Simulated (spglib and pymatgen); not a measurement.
CaGaGe in P6₃/mmc

Space group P6₃/mmc (No. 194); a = 4.193 Å, b = 4.193 Å, c = 17.489 Å, α = 90.00°, β = 90.00°, γ = 120.00°

| atom | site | symmetry | x | y | z |
|---|---|---|---|---|---|
| Ca | 2a | -3m. | 0.0000 | 0.0000 | 0.0000 |
| Ca | 2b | -6m2 | 0.0000 | 0.0000 | 0.2500 |
| Ga | 4f | 3m. | 0.3333 | 0.6667 | 0.1520 |
| Ge | 4f | 3m. | 0.6667 | 0.3333 | 0.1113 |

Problem. Expand the sites to the full conventional cell.

Solution. 12 atoms, in fractional coordinates:

```json
[
 {"atom": "Ca", "x": "0.0000", "y": "0.0000", "z": "0.0000"},
 {"atom": "Ca", "x": "0.0000", "y": "0.0000", "z": "0.5000"},
 {"atom": "Ca", "x": "0.0000", "y": "0.0000", "z": "0.2500"},
 {"atom": "Ca", "x": "0.0000", "y": "0.0000", "z": "0.7500"},
 {"atom": "Ga", "x": "0.3333", "y": "0.6667", "z": "0.1520"},
 {"atom": "Ga", "x": "0.3333", "y": "0.6667", "z": "0.3480"},
 {"atom": "Ga", "x": "0.6667", "y": "0.3333", "z": "0.6520"},
 {"atom": "Ga", "x": "0.6667", "y": "0.3333", "z": "0.8480"},
 {"atom": "Ge", "x": "0.3333", "y": "0.6667", "z": "0.6113"},
 {"atom": "Ge", "x": "0.3333", "y": "0.6667", "z": "0.8887"},
 {"atom": "Ge", "x": "0.6667", "y": "0.3333", "z": "0.1113"},
 {"atom": "Ge", "x": "0.6667", "y": "0.3333", "z": "0.3887"}
]
```

Coordinates from mp-541310 of the Materials Project (computed, not measured). By spglib and pymatgen, symprec 0.01 Å.
